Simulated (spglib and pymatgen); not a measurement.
Given:

```yaml
crystal:
  lattice:
    - [0.00000, 6.06750, 6.06750]
    - [6.06750, 0.00000, 6.06750]
    - [6.06750, 6.06750, 0.00000]
  atoms:
    - { symbol: Lu, position: [0.25000, 0.25000, 0.25000] }
    - { symbol: Lu, position: [0.75000, 0.75000, 0.75000] }
    - { symbol: Lu, position: [0.00000, 0.00000, 0.00000] }
    - { symbol: P, position: [0.73645, 0.26355, 0.26355] }
    - { symbol: P, position: [0.26355, 0.73645, 0.73645] }
    - { symbol: P, position: [0.26355, 0.73645, 0.26355] }
    - { symbol: P, position: [0.73645, 0.26355, 0.73645] }
    - { symbol: P, position: [0.26355, 0.26355, 0.73645] }
    - { symbol: P, position: [0.73645, 0.73645, 0.26355] }
    - { symbol: Pd, position: [0.38322, 0.38322, 0.38322] }
    - { symbol: Pd, position: [0.61678, 0.61678, 0.61678] }
    - { symbol: Pd, position: [0.14966, 0.61678, 0.61678] }
    - { symbol: Pd, position: [0.85034, 0.38322, 0.38322] }
    - { symbol: Pd, position: [0.38322, 0.38322, 0.85034] }
    - { symbol: Pd, position: [0.61678, 0.61678, 0.14966] }
    - { symbol: Pd, position: [0.61678, 0.14966, 0.61678] }
    - { symbol: Pd, position: [0.38322, 0.85034, 0.38322] }
    - { symbol: Pd, position: [0.34444, 0.00000, 0.00000] }
    - { symbol: Pd, position: [0.65556, 0.00000, 0.00000] }
    - { symbol: Pd, position: [0.34444, 0.00000, 0.65556] }
    - { symbol: Pd, position: [0.65556, 0.00000, 0.34444] }
    - { symbol: Pd, position: [0.00000, 0.34444, 0.65556] }
    - { symbol: Pd, position: [0.00000, 0.65556, 0.34444] }
    - { symbol: Pd, position: [0.00000, 0.34444, 0.00000] }
    - { symbol: Pd, position: [0.00000, 0.65556, 0.00000] }
    - { symbol: Pd, position: [0.65556, 0.34444, 0.00000] }
    - { symbol: Pd, position: [0.34444, 0.65556, 0.00000] }
    - { symbol: Pd, position: [0.00000, 0.00000, 0.34444] }
    - { symbol: Pd, position: [0.00000, 0.00000, 0.65556] }
```

What is the symmetry of this crystal? Give space group, standard cell and sites.

Cubic, point group m-3m, Pearson symbol cF116; the primitive cell holds 29 atoms. Sites, in one of the equivalent choices of origin:

Space group Fm-3m (No. 225); a = b = c = 12.1350 Å, α = β = γ = 90.00°

```json
[
 {"atom": "Lu", "site": "8c", "symmetry": "-43m", "x": "0.2500", "y": "0.2500", "z": "0.2500"},
 {"atom": "Lu", "site": "4a", "symmetry": "m-3m", "x": "0.0000", "y": "0.0000", "z": "0.0000"},
 {"atom": "P", "site": "24e", "symmetry": "4m.m", "x": "0.0000", "y": "0.0000", "z": "0.2635"},
 {"atom": "Pd", "site": "32f", "symmetry": ".3m", "x": "0.3832", "y": "0.3832", "z": "0.3832"},
 {"atom": "Pd", "site": "48h", "symmetry": "m.m2", "x": "0.0000", "y": "0.1722", "z": "0.1722"}
]
```

Coordinates from mp-1210990 of the Materials Project (computed, not measured). (spglib and pymatgen; tolerance 0.01 Å.)
